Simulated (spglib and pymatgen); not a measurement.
**ZrTlF5 in P2₁/c**

Space group P2₁/c (No. 14); a = 7.4038 Å, b = 7.9445 Å, c = 7.9411 Å, α = γ = 90.00°, β = 116.46°

| atom | site | symmetry | x | y | z |
|---|---|---|---|---|---|
| Zr | 4e | 1 | 0.4911 | 0.3373 | 0.1610 |
| Tl | 4e | 1 | 0.0713 | 0.5299 | 0.2997 |
| F | 4e | 1 | 0.4945 | 0.0650 | 0.2078 |
| F | 4e | 1 | 0.1977 | 0.2926 | 0.0900 |
| F | 4e | 1 | 0.2156 | 0.7907 | 0.1611 |
| F | 4e | 1 | 0.4865 | 0.2899 | 0.4324 |
| F | 4e | 1 | 0.6778 | 0.4940 | 0.0708 |

**Question.** List all atoms of the conventional cell.

**Answer.** 28 atoms, in fractional coordinates:

```csv
atom,x,y,z
Zr,0.4911,0.1627,0.6610
Zr,0.4911,0.3373,0.1610
Zr,0.5089,0.6627,0.8390
Zr,0.5089,0.8373,0.3390
Tl,0.0713,0.5299,0.2997
Tl,0.0713,0.9701,0.7997
Tl,0.9287,0.0299,0.2003
Tl,0.9287,0.4701,0.7003
F,0.4945,0.0650,0.2078
F,0.4945,0.4350,0.7078
F,0.5055,0.5650,0.2922
F,0.5055,0.9350,0.7922
F,0.1977,0.2074,0.5900
F,0.1977,0.2926,0.0900
F,0.8023,0.7074,0.9100
F,0.8023,0.7926,0.4100
F,0.2156,0.7093,0.6611
F,0.2156,0.7907,0.1611
F,0.7844,0.2093,0.8389
F,0.7844,0.2907,0.3389
F,0.4865,0.2101,0.9324
F,0.4865,0.2899,0.4324
F,0.5135,0.7101,0.5676
F,0.5135,0.7899,0.0676
F,0.3222,0.5060,0.9292
F,0.3222,0.9940,0.4292
F,0.6778,0.0060,0.5708
F,0.6778,0.4940,0.0708
```

Coordinates from mp-30997 of the Materials Project (computed, not measured). By spglib and pymatgen, symprec 0.01 Å.
